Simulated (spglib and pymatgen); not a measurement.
This cell was written in a non-standard basis with a shifted origin.

```xyz
18
Lattice="-1.6878 5.6863 -9.6863 0.0707 -17.1148 -1.8048 -1.8968 -7.7958 4.3833" Properties=species:S:1:pos:R:3 pbc="T T T"
Ni    -1.4136   -18.2510     2.0741
Ni    -1.3091   -11.5100    -4.9607
Pb    -2.9624   -15.1492    -4.5368
Pb    -1.4895    -3.4209    -5.9153
Pb    -1.8521     1.1449    -7.4864
Pb    -1.5526   -15.6666    -1.0013
Pb    -1.1995    -2.4844    -2.2012
Pb    -0.8368    -7.0501    -0.6301
Tb    -2.0582    -7.1927     2.3935
Tb    -0.8829   -13.7545    -6.4972
Tb    -0.7352    -5.4534    -3.4752
Tb    -2.5275    -6.5081    -6.1267
Tb    -0.5356   -18.6388    -0.5064
Tb    -2.0825    -4.3812    -9.4150
Tb    -1.7353    -9.2655    -3.4241
Tb    -1.7535   -10.1807    -7.3304
Tb    -1.9537    -0.4517    -4.6413
Tb    -0.8647   -12.8393    -2.5909
```

Find the space group, the conventional cell and the occupied Wyckoff positions.

Hexagonal, point group 6/mmm, Pearson symbol hP18; the primitive cell holds 18 atoms. Sites, in one of the equivalent choices of origin:

Space group P6₃/mcm (No. 193); a = b = 9.142 Å, c = 6.740 Å, α = β = 90.00°, γ = 120.00°

```
atom  site  symmetry       x       y       z
----  ----  --------  ------  ------  ------
Tb      6g       m2m  0.2382  0.2382  0.7500
Tb      4d       3.2  0.3333  0.6667  0.0000
Ni      2b      -3.m  0.0000  0.0000  0.0000
Pb      6g       m2m  0.3992  0.3992  0.2500
```

Coordinates from mp-640444 of the Materials Project (computed, not measured). Analysis: spglib and pymatgen, 0.01 Å.
